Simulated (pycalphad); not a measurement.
An equivalent pycalphad script:

```python
from pycalphad import Database, equilibrium, calculate, variables as v
import numpy as np
db = Database('COST507.tdb')
comps = ['CR', 'CU', 'VA']
phases = ['BCC_A2', 'FCC_A1', 'LIQUID']
eq = equilibrium(db, comps, phases, {v.X('CU'): 0.0076, v.T: np.arange(2350, 499, -40), v.P: 101325, v.N: 1}, output=['HM', 'SM'])
```

All values are pycalphad results on the COST 507 light-alloy database (1999) (1 atm), not direct measurements. The database dates from 1999; later assessments differ in places, in temperatures and in the compounds included. Phase fractions are per mole of atoms. Kinetics are ignored, which matters at the lower temperatures.

Results at three of the temperatures:

```
T = 2310.00 K, P = 101325 Pa, N = 1 mol of atoms
G = -136524 J/mol, H = 99140 J/mol, S = 102.02 J/(mol K)  (SER reference)
chemical potentials (J/mol): Cr -135878, Cu -220965
phase             fraction      x(Cr)      x(Cu)
LIQUID              1.0000     0.9924     0.0076
```

```
T = 990.00 K, P = 101325 Pa, N = 1 mol of atoms
G = -36208 J/mol, H = 19070 J/mol, S = 55.84 J/(mol K)  (SER reference)
chemical potentials (J/mol): Cr -36135, Cu -45676
phase             fraction      x(Cr)      x(Cu)
BCC_A2              0.9924     1.0000      2e-11
FCC_A1              0.0076   0.000353     0.9996
```

```
T = 950.00 K, P = 101325 Pa, N = 1 mol of atoms
G = -34000 J/mol, H = 17819 J/mol, S = 54.55 J/(mol K)  (SER reference)
chemical potentials (J/mol): Cr -33930, Cu -43102
phase             fraction      x(Cr)      x(Cu)
BCC_A2              0.9924     1.0000   7.05e-12
FCC_A1              0.0076   0.000216     0.9998
```

Changes of the phase set, refined by bisection:

```json
[
 {"T (K)": "2166.1", "phases above": "liquid", "phases below": "bcc + liquid"},
 {"T (K)": "1345.0", "phases above": "bcc + liquid", "phases below": "bcc + fcc"}
]
```

FCC_A1 is fcc; BCC_A2 is bcc.
